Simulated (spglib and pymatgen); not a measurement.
# K₃Ta₂Cu₃S₈: a form to analyse

```cif
data_Cu12K12S32Ta8
_chemical_formula_sum 'K12 Ta8 Cu12 S32'
_space_group_name_H-M_alt 'C2/c'
_space_group_IT_number 15
_space_group_name_Hall '-C 2yc'
_cell_length_a 23.70957
_cell_length_b 5.53949
_cell_length_c 14.38963
_cell_angle_alpha 90.000
_cell_angle_beta 120.264
_cell_angle_gamma 90.000
loop_
_space_group_symop_operation_xyz
  'x, y, z'
  '-x, -y, -z'
  '-x, y, -z+1/2'
  'x, -y, z+1/2'
  'x+1/2, y+1/2, z'
  '-x+1/2, -y+1/2, -z'
  '-x+1/2, y+1/2, -z+1/2'
  'x+1/2, -y+1/2, z+1/2'
loop_
_atom_site_label
_atom_site_type_symbol
_atom_site_symmetry_multiplicity
_atom_site_Wyckoff_symbol
_atom_site_fract_x
_atom_site_fract_y
_atom_site_fract_z
_atom_site_occupancy
K1 K 8 f 0.19390 0.45950 0.09640 1
K2 K 4 a 0.00000 0.00000 0.00000 1
Ta1 Ta 8 f 0.37500 0.21740 0.22060 1
Cu1 Cu 4 e 0.00000 0.72130 0.25000 1
Cu2 Cu 8 f 0.12170 0.21770 0.28080 1
S1 S 8 f 0.41030 0.45250 0.12800 1
S2 S 8 f 0.03870 0.48010 0.16150 1
S3 S 8 f 0.15560 0.03070 0.68650 1
S4 S 8 f 0.29140 0.03020 0.61050 1
```

Problem. List the strongest reflections for neutron radiation (λ = 1.5401 Å).

Solution. Simulated powder pattern, neutron, λ = 1.5401 Å (kinematic, ideal powder, no thermal factors, coherent scattering alone; the 30 strongest lines at most, above 1 %, up to 2θ = 90°):

```
2θ (°)  I/Imax (%)              hkl
------  ----------  ---------------
12.38           30         (-2 0 2)
14.24          100            (002)
15.93           28         (-4 0 2)
17.30           19            (400)
25.39           25         (-2 0 4)
27.04           13            (510)
27.57           23            (402)
28.72           22            (312)
30.49           35         (-5 1 4)
32.17           17         (-8 0 4)
35.44           31            (022)
36.85           15            (420)
43.73           58  (024)+(-10 0 6)
44.51           26            (802)
44.86           45         (-8 2 2)
48.36           29            (820)
51.12           22        (-10 2 4)
51.26           15        (-10 2 2)
52.12           42         (-2 2 6)
53.02           30        (-10 0 8)
56.92           19            (804)
68.04           17            (041)
71.65           17        (-2 0 10)
72.60           15        (-18 0 4)
74.66           17       (-10 2 10)
83.45           15        (-18 2 8)
87.05           17        (-10 4 7)
88.47           14            (628)
88.92           14            (843)
89.61           14       (-18 2 10)
```

Coordinates from mp-1197797 of the Materials Project (computed, not measured). (spglib and pymatgen; tolerance 0.01 Å.)
